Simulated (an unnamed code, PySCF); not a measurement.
Gas-phase reaction (SMILES): C=C1CC1 + 4 C (CH4) -> C=C (C2H4) [ethene] + 3 CC (C2H6); bond separation energy.

Geometries: B3LYP-D3(BJ)/def2-TZVP minima from the unnamed code. Valence correlation only, unless marked. Spin-orbit coupling is left out. Non-relativistic. Basis-set limits of correlation are two-point, X^-3; Hartree-Fock from the larger set. [CCSD(T)-MP2]/basis is that difference in the basis named. Thermal terms are rigid-rotor harmonic-oscillator values from B3LYP-D3(BJ) frequencies (PySCF) at 298.15 K and 1 atm. 1 Eh = 627.5095 kcal/mol.

```
species     E, RI-MP2/CBS(cc-pVTZ,cc-pVQZ)+[CCSD(T)-MP2]/cc-pVTZ (unnamed code) (Eh)  E, wB97X-V/def2-TZVPD (unnamed code) (Eh)  H - E (Eh)  G - E (Eh)
----------  ------------------------------------------------------------------  -----------------------------------  ----------  ----------
C=C1CC1                                                             -155.74370                           -155.97236     0.09017     0.05957
C (CH4)                                                              -40.46125                            -40.51531     0.04840     0.02728
C=C (C2H4)                                                           -78.47961                            -78.58890     0.05494     0.03009
CC (C2H6)                                                            -79.71807                            -79.82947     0.07887     0.05302
```

Q: Work out ΔE and ΔH, ΔG, ΔS and the equilibrium constant at 298.15 K at the first level, then ΔH at the second.

A: 
1. ΔE = [(-78.47961) + 3×(-79.71807)] - [(-155.74370) + 4×(-40.46125)] = -0.04512 Eh = -28.3 kcal/mol at RI-MP2/CBS(cc-pVTZ,cc-pVQZ)+[CCSD(T)-MP2]/cc-pVTZ.
2. The terms H - E add up to 0.00778 Eh, so ΔH = (-0.04512 + (0.00778))×627.5095 = -23.4 kcal/mol.
3. The terms G - E add up to 0.02046 Eh, so ΔG = -15.5 kcal/mol, and ΔS = (0.00778 - (0.02046))×627509.5/298.15 = -26.7 cal/(mol K).
4. log10 K = -ΔG/(RT ln 10) = 11.4, with RT ln 10 = 1.3642 kcal/mol.
5. With ΔH and ΔS taken as constant, ΔG changes sign near ΔH/ΔS = 880 K, a rough figure that leaves out heat capacities.
6. At wB97X-V/def2-TZVPD the same steps give ΔE = -27.4 and ΔH = -22.5 kcal/mol, a shift of +0.9 from the first level.
7. Tabulated enthalpies of formation (C=C1CC1 47.9 kcal/mol, G2/97 table; C (CH4) -17.8 kcal/mol, ATcT 1.112; C=C (C2H4) 12.6 kcal/mol, ATcT 1.112; CC (C2H6) -20.0 kcal/mol, ATcT 1.112) give ΔH = -24.1, so the errors are +0.7 and +1.6 kcal/mol; the tables hold anharmonic motion, scalar relativity, which both levels lack, and core correlation, which the frozen-core level lacks. G2/97 and CRC values are older and not checked against later work.
